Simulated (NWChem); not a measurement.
```json
[
 {"": "A", "SMILES": "F[C](F)(F)[InH2]", "formula": "CH2F3In", "geometry optimised at": "PBE0/def2-SVP"},
 {"": "B", "SMILES": "C(C=C)[SiH2]F", "formula": "C3H7FSi", "geometry optimised at": "PBE0/def2-SVP"},
 {"": "C", "SMILES": "[Br][SnH3]", "formula": "SnH3Br", "geometry optimised at": "PBE0/def2-SVP"},
 {"": "D", "SMILES": "O[SiH](F)N", "formula": "SiNH4OF", "geometry optimised at": "PBE0/def2-SVP"}
]
```

Problem. Rank by dipole moment, lowest first, as NWChem gives it at PW91/def2-SVP; def2 core potentials past Kr. Flexible species stand in one conformer each, which need not be the lowest.

Solution. D (0.89 D), B (1.33 D), A (1.90 D), C (2.22 D)
